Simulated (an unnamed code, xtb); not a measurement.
GFN2-xTB against B3LYP (VWN5)-D3(BJ) for GeO3, multiplicity 1. Each level is taken at its own relaxed geometries (xtb for GFN2-xTB; the unnamed code for the rest; where no basis is named, def2-TZVP; correlated levels with the program's default frozen cores; DFT functionals carry a dispersion term only where D3 is named).

The structure compared is the lowest at B3LYP (VWN5)-D3(BJ) among those that both levels reach and that pass the checks made (modes over 15 cm⁻¹, clear bonding, no singlet with degenerate open orbitals and, where defined, T1 under 0.022 for singlets or 0.03 for open shells and <S²> within 0.1 of the pure value). Its geometry at GFN2-xTB:

```xyz
4

Ge    -1.2592     0.2285     0.3473
O      0.0872     0.7851    -0.7849
O      0.9684    -0.1757    -0.2671
O      0.2036    -0.8378     0.7047
```
Charge 0, spin multiplicity 1.

| quantity | GFN2-xTB | B3LYP (VWN5)-D3(BJ) | MP2 |
|---|---|---|---|
| mean O–Ge bond (Å) | 1.845 | [?] | 1.823 |
| mean O–O bond (Å) | 1.403 | [?] | 1.449 |
| highest mode (cm⁻¹) | 1010 | [?] | 884 |
| harmonic zero-point energy (kcal/mol) | 5.43 | [?] | 5.59 |

Estimate the withheld B3LYP (VWN5)-D3(BJ) values from the levels shown.


- mean O–Ge bond (Å), B3LYP (VWN5)-D3(BJ): 1.849
- mean O–O bond (Å), B3LYP (VWN5)-D3(BJ): 1.429
- highest mode (cm⁻¹), B3LYP (VWN5)-D3(BJ): 923
- harmonic zero-point energy (kcal/mol), B3LYP (VWN5)-D3(BJ): 5.68

GFN2-xTB − B3LYP (VWN5)-D3(BJ): mean O–Ge bond (Å) -0.004; mean O–O bond (Å) -0.026; highest mode (cm⁻¹) +87; harmonic zero-point energy (kcal/mol) -0.25.

From some starts the two end differently, for example:
- tetrahedron, atoms in the order Ge-O-O-O: GFN2-xTB gives three-dimensional, 5 bonds (1 Ge with 3 neighbours, 2 O with 2 neighbours, 1 O with 3 neighbours) (Cs minimum); B3LYP (VWN5)-D3(BJ) gives planar, 4 bonds (1 Ge with 2 neighbours, 3 O with 2 neighbours) (C2v minimum, 0.0 kcal/mol above the structure compared).

The ab initio and DFT runs are restricted. MP2 started from a stationary point reached with B3LYP (VWN5)-D3(BJ)/def2-TZVP. Only some starts were tried; other isomers or loose complexes may lie lower. Modes are matched by rank, not by symmetry. 

B3LYP (VWN5)-D3(BJ) is itself an approximate functional, so these are differences between two approximations. Differences are taken before rounding.
The multiplicity was held at 1; other spin states were not compared, and one may lie lower.
Bonds are judged by distance (1.2 times the sum of covalent radii, 1.32 for bridging hydrogen, 1.5 where pieces are held stiffly; atoms across a flat four-ring of two O, N, S or halogen bridges, and doubly bridged s-block atoms, are not joined).
